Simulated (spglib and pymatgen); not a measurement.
LuSnRh: hexagonal, a = 7.5155 Å, b = 7.5155 Å, c = 3.6825 Å, α = 90.00°, β = 90.00°, γ = 120.00°.

Q: Compute d for (3 -2 -1) and (120) and their interplanar angle.

A: d(3 -2 -1) = 2.046 Å, d(120) = 2.460 Å, angle between normals 83.2°; both lie in the zone [2 -1 8].

Q: Give the spacings of the planes (3 0 -1) and (-2 3 2) and the angle between them.

A: d(3 0 -1) = 1.869 Å, d(-2 3 2) = 1.474 Å, angle between normals 120.3°; both lie in the zone [3 -4 9].

Q: Give the spacings of the planes (120) and (323) and the angle between them.

A: d(120) = 2.460 Å, d(323) = 0.948 Å, angle between normals 52.7°; both lie in the zone [6 -3 -4].

The structure is the DFT-relaxed one (GGA, GGA+U or r2SCAN) of Materials Project entry mp-1079148. By spglib and pymatgen, symprec 0.01 Å.
